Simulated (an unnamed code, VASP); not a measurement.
# TlBiO3 in two plane-wave programs

Wanted: the spread between two codes on one cell, functional and k mesh. The cell is generated by rule, not measured, and may not be a known phase. The cell is taken from a series of runs on this material, whose earlier steps may have relaxed, scaled, displaced or heated it; both programs get it as it stands.

Main program and level: unnamed code; plane waves, with VASP 6.6.1 beside it; PBEsol.

The structure was built from a prototype and need not be the compound's stable phase.

## (1) Set-up

Symmetry: Imma, No. 74, orthorhombic system. Conventional cell: a = 6.176 Å, b = 8.912 Å, c = 5.778 Å, α = 90.00°, β = 90.00°, γ = 90.00°. Nearest to Tl lie 5 O at 2.11 to 2.35 Å. Nearest to Bi lie 6 O at 2.29 to 2.47 Å. Nearest to O lie 1 Tl at 2.11 Å and 2 Bi at 2.47 Å. Nearest to O lie 2 Bi at 2.29 Å and 2 Tl at 2.35 Å. Farther neighbours and most contacts between anions are not listed.

## (2) VASP: relaxation of cell and atoms, PBEsol

The relaxed volume is the usual yardstick between codes: in a stiff, nearly cubic crystal its relative difference is about their pressure difference at one cell divided by the bulk modulus.

Lines of VASP's logs that name or quote its potential files are left out.

The input, INCAR:

```
SYSTEM = TlBiO3
PREC = Accurate
ENCUT = 600
EDIFF = 1E-07
NELM = 120
ISMEAR = 1
SIGMA = 0.2
LREAL = .FALSE.
ALGO = Normal
GGA = PS
NBANDS = 57
LORBIT = 11
LWAVE = .FALSE.
LCHARG = .FALSE.
ISIF = 3
IBRION = 2
NSW = 80
EDIFFG = -0.005
LASPH = .TRUE.
GGA_COMPAT = .FALSE.
NELMIN = 4
KPAR = 2
```

The input, POSCAR:

```
TlBiO3
1.0
   -3.0878000000      4.4557990000      2.8887800000
    3.0878000000     -4.4557990000      2.8887800000
    3.0878000000      4.4557990000     -2.8887800000
Tl Bi O
2 2 6
Direct
    0.8008895928      0.0508896489      0.7499999439
    0.1991104072      0.9491103511      0.2500000561
    0.5000000000      0.5000000000      0.0000000000
    0.0000000000      0.5000000000      0.5000000000
    0.5649339299      0.3149339860      0.2499999439
    0.4350659579      0.6850660140      0.7499999439
    0.8487005922      0.0000000000      0.3487005922
    0.1512992956      0.0000000000      0.6512992956
    0.1512992956      0.5000000000      0.1512992956
    0.8487005922      0.5000000000      0.8487005922
```

The input, KPOINTS:

```
Automatic mesh
0
Gamma
8 8 8
0 0 0
```

PAW data sets: Tl_d, Bi_d and O (PBE family, release 64).

The run is started by

```sh
$ mpirun -np 2 vasp_std
```

Numbers of over 12 decimals in the logs are rounded to 6 here.

The program printed:

```text
[banner, memory and clock lines left out]
running    2 mpi-ranks, on    1 nodes
 distrk:  each k-point on    1 cores,    2 groups
 distr:  one band on    1 cores,    1 groups

 POSCAR found type information on POSCAR TlBiO
 POSCAR found :  3 types and      10 ions
|                                                                             |
|               ----> ADVICE to this user running VASP <----                  |
|                                                                             |
|     You enforced a specific xc type in the INCAR file but a different       |
|     [... a line on the potential file left out ...]
|     I HOPE YOU KNOW WHAT YOU ARE DOING!                                     |
|                                                                             |

 LDA part: xc-table for (Slater+PW92), standard interpolation
 POSCAR, INCAR and KPOINTS ok, starting setup
 FFT: planning ... GRIDC
 FFT: planning ... GRID_SOFT
 FFT: planning ... GRID
 WAVECAR not read
 entering main loop
       N       E                     dE             d eps       ncg     rms          rms(c)
DAV:   1     0.114418332316E+04    0.11442E+04   -0.51004E+04 10830   0.202E+03
DAV:   2     0.115522868658E+03   -0.10287E+04   -0.98645E+03 11406   0.545E+02
DAV:   3    -0.518783442381E+02   -0.16740E+03   -0.16036E+03 12443   0.207E+02
DAV:   4    -0.627534541373E+02   -0.10875E+02   -0.10642E+02 12675   0.525E+01
DAV:   5    -0.631534859942E+02   -0.40003E+00   -0.39898E+00 14032   0.106E+01    0.227E+01
DAV:   6    -0.537253880512E+02    0.94281E+01   -0.38748E+01 16140   0.509E+01    0.179E+01
DAV:   7    -0.537039507125E+02    0.21437E-01   -0.59929E+00 12106   0.115E+01    0.873E+00
DAV:   8    -0.536187384714E+02    0.85212E-01   -0.98315E-01 14118   0.558E+00    0.263E+00
DAV:   9    -0.535618965881E+02    0.56842E-01   -0.14154E-01 14840   0.249E+00    0.909E-01
DAV:  10    -0.535570481036E+02    0.48485E-02   -0.51645E-02 14004   0.103E+00    0.251E-01
DAV:  11    -0.535577615375E+02   -0.71343E-03   -0.62032E-03 12727   0.400E-01    0.118E-01
DAV:  12    -0.535579597820E+02   -0.19824E-03   -0.57508E-04 13846   0.143E-01    0.423E-02
DAV:  13    -0.535579559155E+02    0.38665E-05   -0.15837E-04 13977   0.690E-02    0.256E-02
DAV:  14    -0.535579511789E+02    0.47366E-05   -0.35851E-05 12370   0.267E-02    0.850E-03
DAV:  15    -0.535579512413E+02   -0.62373E-07   -0.26630E-06 12730   0.853E-03    0.408E-03
DAV:  16    -0.535579508037E+02    0.43756E-06   -0.66824E-07 11931   0.569E-03    0.660E-04
DAV:  17    -0.535579507655E+02    0.38237E-07   -0.86416E-08  7759   0.153E-03
   1 F= -.53557951E+02 E0= -.53558799E+02  d E =-.535580E+02
[...]
2 F= -.53558024E+02 E0= -.53558857E+02  d E =-.727818E-04
[...]
3 F= -.53558048E+02 E0= -.53558886E+02  d E =-.971050E-04
[...]
4 F= -.53558069E+02 E0= -.53558894E+02  d E =-.209913E-04
[...]
5 F= -.53558071E+02 E0= -.53558890E+02  d E =-.229640E-04
 curvature:  -0.81 expect dE=-0.164E-04 dE for cont linesearch -0.140E-08
 trial: gam= 0.51527 g(F)=  0.162E-04 g(S)=  0.400E-05 ort =-0.270E-06 (trialstep = 0.103E+01)
 search vector abs. value=  0.312E-04
 bond charge predicted
       N       E                     dE             d eps       ncg     rms          rms(c)
DAV:   1    -0.535580803926E+02   -0.96117E-05   -0.97572E-03 10858   0.393E-01    0.271E-02
DAV:   2    -0.535580882886E+02   -0.78960E-05   -0.16085E-04 13722   0.748E-02    0.163E-02
DAV:   3    -0.535580849437E+02    0.33449E-05   -0.63574E-06 15952   0.180E-02    0.578E-03
DAV:   4    -0.535580844736E+02    0.47011E-06   -0.15187E-06 15454   0.809E-03    0.143E-03
DAV:   5    -0.535580844764E+02   -0.28231E-08   -0.19215E-07  8175   0.285E-03
   6 F= -.53558084E+02 E0= -.53558895E+02  d E =-.136420E-04
 trial-energy change:   -0.000014  1 .order   -0.000014   -0.000021   -0.000008
 step:   2.1958(harm=  1.6297)  dis= 0.00139  next Energy=   -53.558088 (dE=-0.173E-04)
 reached required accuracy - stopping structural energy minimisation
```

Hardware: 2 MPI ranks of AMD EPYC 9R45 (Zen 5), shared host.

OUTCAR, selected parts (step 2):

```text
ion  position               nearest neighbor table
   1  0.801  0.051  0.750-   6 2.11   8 2.35   9 2.35   7 2.35  10 2.35   4 3.42   3 3.42   3 3.82
                             3 3.82   4 3.82   4 3.82   2 3.85   2 3.85   4 3.89   3 3.89
   2  0.199  0.949  0.250-   5 2.11   8 2.35   9 2.35   7 2.35  10 2.35   4 3.42   3 3.42   3 3.82
                             3 3.82   4 3.82   4 3.82   1 3.85   1 3.85   4 3.89   3 3.89
   3  0.500  0.500  0.000-   7 2.29  10 2.29   9 2.29   8 2.29   5 2.47   6 2.47   2 3.42   1 3.42
                             1 3.82   2 3.82   2 3.82   1 3.82   2 3.89   1 3.89
   4  0.000  0.500  0.500-  10 2.29   7 2.29   8 2.29   9 2.29   6 2.47   5 2.47   1 3.42   2 3.42
                             1 3.82   2 3.82   2 3.82   1 3.82   1 3.89   2 3.89
   5  0.565  0.315  0.250-   2 2.11   3 2.47   4 2.47
   6  0.435  0.685  0.750-   1 2.11   4 2.47   3 2.47
   7  0.849  0.000  0.349-   4 2.29   3 2.29   1 2.35   2 2.35
   8  0.151  0.000  0.651-   3 2.29   4 2.29   2 2.35   1 2.35
   9  0.151  0.500  0.151-   3 2.29   4 2.29   2 2.35   1 2.35
  10  0.849  0.500  0.849-   3 2.29   4 2.29   1 2.35   2 2.35

  LATTYP: Found a body centered orthorhombic cell.
 ALAT       =     5.7775600000
 B/A-ratio  =     1.0688941352
 C/A-ratio  =     1.5424501000

 Subroutine GETGRP returns: Found  8 space group operations
 (whereof  4 operations were pure point group operations)

The static configuration has the point symmetry C_2h.
 The point group associated with its full space group is D_2h.

 Found     95 irreducible k-points:

   k-points           NKPTS =     95   k-points in BZ     NKDIM =     95   number of bands    NBANDS=     57

   dimension x,y,z NGX =    50 NGY =   50 NGZ =   50
   dimension x,y,z NGXF=   100 NGYF=  100 NGZF=  100

   ENCUT  =  600.0 eV  44.10 Ry    6.64 a.u.  12.27 12.27 12.27*2*pi/ulx,y,z

   NELECT =      92.0000    total number of electrons

 k-points in reciprocal lattice and weights: Automatic mesh
   0.00000000  0.00000000  0.00000000       0.002
   0.12500000  0.00000000 -0.00000000       0.008
   0.25000000  0.00000000 -0.00000000       0.008
   0.37500000  0.00000000 -0.00000000       0.008
   0.50000000  0.00000000 -0.00000000       0.004
   0.00000000  0.12500000  0.00000000       0.008
   0.12500000  0.12500000  0.00000000       0.016
   0.25000000  0.12500000 -0.00000000       0.016
   0.37500000  0.12500000 -0.00000000       0.016
[...]
-0.37500000 -0.37500000  0.37500000       0.004
   0.50000000  0.50000000  0.50000000       0.002

 average (electrostatic) potential at core
       1 -83.0638       2 -83.0638       3-104.5037       4-104.5037       5 -68.9441
       6 -68.9441       7 -69.2631       8 -69.2631       9 -69.2631      10 -69.2631

 E-fermi :   5.9553

 k-point     1 :       0.0000    0.0000    0.0000
  band No.  band energies     occupation
    ...
     41       3.5966      2.00000
     42       3.6772      2.00000
     43       3.8057      2.00000
     44       3.9216      2.00000
     45       4.6415      2.00000
     46       6.4424     -0.00307
     47       6.4438     -0.00298
     48       6.5398     -0.00029
     49       9.2875     -0.00000
     50       9.3451     -0.00000
    ...

 k-point     2 :       0.1250    0.0000   -0.0000
  band No.  band energies     occupation
    ...
     41       3.4265      2.00000
     42       3.8079      2.00000
     43       3.8142      2.00000
     44       3.9062      2.00000
     45       4.6333      2.00000
     46       6.0343      0.38569
     47       6.2081     -0.07047
     48       6.9969     -0.00000
     49       9.3512     -0.00000
     50       9.4684     -0.00000
    ...

 k-point     3 :       0.2500    0.0000   -0.0000
  band No.  band energies     occupation
    ...
     43       3.8661      2.00000
     44       4.0572      2.00000
     45       4.6057      2.00000
     46       5.5973      2.02963
     47       5.9358      1.16388
     48       7.3398     -0.00000
     49       9.3823     -0.00000
     50       9.4867     -0.00000
     51       9.6135     -0.00000
     52      10.4940      0.00000
    ...

  Total        0.0042990      0.0121773      0.0082981      0.0000000      0.0000000      0.0000000
  in kB        0.0433192      0.1227064      0.0836177      0.0000000      0.0000000      0.0000000
  external PRESSURE =       0.0832144 kB  Pullay stress =       0.0000000 kB

  energy-cutoff  :      600.00
  volume of cell :      159.00
      direct lattice vectors                 reciprocal lattice vectors
    -3.088681365  4.452835608  2.890169736     0.000000000  0.112287999  0.173000220
     3.088681365 -4.452835608  2.890169736     0.161881379  0.000000000  0.173000220
     3.088681365  4.452835608 -2.890169736     0.161881379  0.112287999  0.000000000

 POSITION                                       TOTAL-FORCE (eV/Angst)
 -----------------------------------------------------------------------------------
      0.00000      6.67925      0.29374         0.000000     -0.000000     -0.003045
      3.08868     -2.22642      2.59643         0.000000      0.000000      0.003045
      0.00000      0.00000      2.89017        -0.000000     -0.000000     -0.000000
      0.00000      4.45284      2.89017        -0.000000     -0.000000     -0.000000
      0.00000      2.22642      1.82278         0.000000      0.000000      0.002023
      3.08868      2.22642      1.06739         0.000000     -0.000000     -0.002023
      1.54434      0.87893      4.33525        -0.000000     -0.003066     -0.000000
      4.63302     -0.87893      1.44508        -0.000000      0.003066      0.000000
      1.54434     -0.87893      1.44508         0.000000      0.003066      0.000000
      1.54434      5.33177      1.44508        -0.000000     -0.003066      0.000000
 -----------------------------------------------------------------------------------
    total drift:                                0.000000      0.008651     -0.002657

  FREE ENERGIE OF THE ION-ELECTRON SYSTEM (eV)
  ---------------------------------------------------
  free  energy   TOTEN  =       -53.5580844764 eV

  energy  without entropy=      -53.5605146041  energy(sigma->0) =      -53.55889452

 reached required accuracy - stopping structural energy minimisation

 total charge
# of ion       s       p       d       tot
------------------------------------------
    1        0.844   0.473   9.784  11.101
    2        0.844   0.473   9.784  11.101
    3        1.652   0.868  10.047  12.567
    4        1.652   0.868  10.047  12.567
    5        1.576   3.287   0.000   4.863
    6        1.576   3.287   0.000   4.863
    7        1.581   3.346   0.000   4.927
    8        1.581   3.346   0.000   4.927
    9        1.581   3.346   0.000   4.927
   10        1.581   3.346   0.000   4.927
--------------------------------------------------
tot         14.468  22.640  39.662  76.770

[... 3 further parts left out ...]
```

[end of part 1 of 2]

[Lines on the potential files, build, host, timing and source positions are cut from VASP's logs without a mark.]

[Logs are printed without paths, hosts, clocks, repeated set-up lines and the standing remarks that a program may print on its own settings, such as how far it seeks lower states.]

[Hosts, paths, dates, database ids (printed as entryN), source tags and the programs' standing remarks are cut or masked in the printed files.]

[VASP runs that did not converge can be left out without a line of their own.]
